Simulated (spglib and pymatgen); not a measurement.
Simulated powder pattern, Fe Kα, λ = 1.93735 Å (kinematic, ideal powder, no thermal factors, no anomalous dispersion; the 14 strongest lines at most, above 1 %, up to 2θ = 90°):

```tsv
2θ (°)	I/Imax (%)
12.37	63
14.52	19
17.67	100
29.86	21
33.79	21
38.24	28
43.41	55
44.82	22
48.44	20
52.30	15
52.93	34
54.63	28
56.53	36
65.34	22
```

Q: Pick the candidate that matches the pattern.
A. PtSeS, P3m1 (No. 156), a = b = 3.6825 Å, c = 5.4264 Å, α = β = 90.00°, γ = 120.00°
B. Na2(TaSe2)3, R32, hexagonal axes (No. 155), a = b = 6.0697 Å, c = 45.6413 Å, α = β = 90.00°, γ = 120.00°
C. Ta2Pt3Se8, Pbam (No. 55), a = 11.1048 Å, b = 15.3283 Å, c = 3.5889 Å, α = β = γ = 90.00°
D. CsTaSe3, Pnma (No. 62), a = 6.2069 Å, b = 7.6898 Å, c = 13.3328 Å, α = β = γ = 90.00°

A: C, Ta2Pt3Se8, Pbam (No. 55), a = 11.1048 Å, b = 15.3283 Å, c = 3.5889 Å, α = β = γ = 90.00°

Other candidates: CsTaSe3, DFT-relaxed, Materials Project mp-685607; PtSeS, DFT-relaxed, Materials Project mp-1219720; Na2(TaSe2)3, DFT-relaxed, Materials Project mp-1221424.

Structure: Materials Project mp-4425, relaxed with DFT. By spglib and pymatgen, symprec 0.01 Å.
